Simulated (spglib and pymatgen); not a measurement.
# CrBPbO4: a form to analyse

CrBPbO4: orthorhombic, a = 7.0774 Å, b = 6.0359 Å, c = 8.2166 Å, α = 90.00°, β = 90.00°, γ = 90.00°.

Problem. Give the spacings of the planes (3 -2 2) and (322) and the angle between them.

Solution. d(3 -2 2) = 1.693 Å, d(322) = 1.693 Å, angle between normals 68.3°; both lie in the zone [-2 0 3].

Problem. Compute d for (1 -1 0) and (230) and their interplanar angle.

Solution. d(1 -1 0) = 4.593 Å, d(230) = 1.749 Å, angle between normals 109.9°; both lie in the zone [001].

Problem. Compute d for (-1 3 0) and (3 -1 -2) and their interplanar angle.

Solution. d(-1 3 0) = 1.935 Å, d(3 -1 -2) = 1.938 Å, angle between normals 122.2°; both lie in the zone [-3 -1 -4].

The structure is the DFT-relaxed one (GGA, GGA+U or r2SCAN) of Materials Project entry mp-21100. (spglib and pymatgen; tolerance 0.01 Å.)
